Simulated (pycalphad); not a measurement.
Computed with pycalphad from the COST 507 light-alloy database (1999), at 1 atm. These are 1990s assessments: newer ones move some temperatures and phases. Phase fractions are per mole of atoms.

**Question.** Give the equilibrium state of Al-3.07Cu-0.28Li (at.%) at 580 K.

**Answer.** fcc, fraction 0.913, with 0.22 Cu, 0.31 Li at.%; ALCU_THETA, fraction 0.087, with 33.1 Cu, no Li at.%.

**Question.** Give the equilibrium state of Al-3.07Cu-0.28Li (at.%) at 820 K.

**Answer.** fcc, fraction 0.961, with 2.5 Cu, 0.27 Li at.%; liquid, fraction 0.039, with 17.4 Cu, 0.49 Li at.%.

Database names, with the compositions (at.%) that they take in these runs: ALCU_THETA: Al 67 Cu 32. An entry "none" or "no" means that the model of the phase leaves that element out.
